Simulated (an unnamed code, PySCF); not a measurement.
Conformers of CH2BNO2 (SMILES O=C=NBO), B3LYP-D3(BJ)/def2-TZVP minima from an xTB search, which can miss the lowest.
Conformer 1 (charge 0, multiplicity 1):
```xyz
7

O      2.8703    -0.3745     0.3419
C      1.7284    -0.1500     0.3092
N      0.5710     0.1720     0.2664
B     -0.7883    -0.2908     0.3008
O     -1.8111     0.5855     0.2032
H     -1.0427    -1.4459     0.4152
H     -1.5275     1.5036     0.1131
```

Cores are frozen in the correlated methods. CBS(a, b) extrapolates the correlation energy as X⁻³ and adds the Hartree–Fock energy of set b. MP2 and its Hartree–Fock in cc-pVQZ are density fitted. Rows in 6-31G* carry no dispersion term and start afresh at each structure (6-31G* with six Cartesian d functions).

Codes used: unnamed code; PySCF for 6-31G* rows. Each number belongs to the level named beside it.

Electronic energies of 2 conformers above conformer 1 (kcal/mol):

```tsv
level	conformer 1	conformer 2
PBE/def2-TZVPP	0.00	1.11
B3LYP/6-31G*	0.00	0.77
wB97M-V/def2-TZVPP	0.00	1.03
MP2/CBS(cc-pVTZ, cc-pVQZ) + ΔCCSD(T)/cc-pVTZ	0.00	1.05
```

### Question
Give Boltzmann populations at 298.15 K for each level, counting each conformer once and leaving out zero-point, thermal and symmetry terms.

### Answer

Weights exp(−E/RT) with RT = 0.5925 kcal/mol, divided by their sum:
- PBE/def2-TZVPP: 87 %, 13 %
- B3LYP/6-31G*: 79 %, 21 %
- wB97M-V/def2-TZVPP: 85 %, 15 %
- MP2/CBS(cc-pVTZ, cc-pVQZ) + ΔCCSD(T)/cc-pVTZ: 86 %, 14 %
The share of conformer 1 runs from 79 to 87 % over these levels.
